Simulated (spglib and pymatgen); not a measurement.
**Cs2PdF6: a form to analyse**

A powder of Cs2PdF6 is cubic.

Simulated powder pattern, Cu Kα, λ = 1.54184 Å (kinematic, ideal powder, no thermal factors, no anomalous dispersion; the 18 strongest lines at most, above 1 %, up to 2θ = 90°):

| 2θ (°) | I/Imax (%) |
|---|---|
| 17.15 | 38 |
| 19.83 | 11 |
| 28.19 | 100 |
| 33.19 | 12 |
| 34.71 | 22 |
| 40.30 | 37 |
| 45.30 | 7.1 |
| 49.90 | 38 |
| 53.16 | 7.2 |
| 58.30 | 22 |
| 61.25 | 5.8 |
| 62.22 | 4.0 |
| 66.00 | 20 |
| 69.67 | 6.1 |
| 73.25 | 6.7 |
| 75.90 | 3.6 |
| 80.24 | 22 |
| 87.08 | 3.2 |

Task: What lattice and cell parameters give these lines?

Result: With 1/d² = (h² + k² + l²)/a², the values of sin²θ stand in the ratios 3 : 4 : 8 : 11 : 12 : 16 : 20 : 24 : 27 : 32 : 35 : 36 : 40 : 44 : 48 : 51 : 56 : 64. Centring F, a = 8.953 Å, b = 8.953 Å, c = 8.953 Å, α = 90.00°, β = 90.00°, γ = 90.00°. Lines: 17.15° (111), 19.83° (200), 28.19° (220), 33.19° (311), 34.71° (222), 40.30° (400), 45.30° (420), 49.90° (422), 53.16° (511)+(333), 58.30° (440), 61.25° (531), 62.22° (442)+(600), 66.00° (620), 69.67° (622), 73.25° (444), 75.90° (551)+(711), 80.24° (642), 87.08° (800). The structure behind the pattern has space group Fm-3m (No. 225); the lines alone need not fix it.

The structure is the DFT-relaxed one (GGA, GGA+U or r2SCAN) of Materials Project entry mp-504729. By spglib and pymatgen, symprec 0.01 Å.
